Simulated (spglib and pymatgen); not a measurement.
# NaCaVO4 structure problem

```xyz
14
Lattice="3.0565 -4.7498 0.0000 3.0565 4.7498 0.0000 0.0000 0.0000 7.1110" Properties=species:S:1:pos:R:3 pbc="T T T"
Na     3.0565     0.0000     3.5555
Na     3.0565     0.0000     0.0000
Ca     3.0565    -3.1086     5.3333
Ca     3.0565     3.1086     1.7778
V      3.0565     3.3487     5.3333
V      3.0565    -3.3487     1.7778
O      1.3646    -0.3059     5.3333
O      4.7484     0.3059     1.7778
O      1.3646     0.3059     1.7778
O      4.7484    -0.3059     5.3333
O      3.0565     2.3444     3.9173
O      3.0565    -2.3444     3.1938
O      3.0565    -2.3444     0.3617
O      3.0565     2.3444     6.7493
```

Reduce this cell to its standard setting and name the space group.

Orthorhombic, point group mmm, Pearson symbol oS28; the primitive cell holds 14 atoms. Sites, in one of the equivalent choices of origin:

Space group Cmcm (No. 63); a = 6.113 Å, b = 9.500 Å, c = 7.111 Å, α = 90.00°, β = 90.00°, γ = 90.00°

| atom | site | symmetry | x | y | z |
|---|---|---|---|---|---|
| Na | 4b | 2/m.. | 0.0000 | 0.5000 | 0.0000 |
| Ca | 4c | m2m | 0.0000 | 0.1728 | 0.7500 |
| V | 4c | m2m | 0.0000 | 0.1475 | 0.2500 |
| O | 8g | ..m | 0.2232 | 0.0322 | 0.2500 |
| O | 8f | m.. | 0.0000 | 0.2532 | 0.0509 |

Structure: Materials Project mp-558066, relaxed with DFT. Analysis: spglib and pymatgen, 0.01 Å.
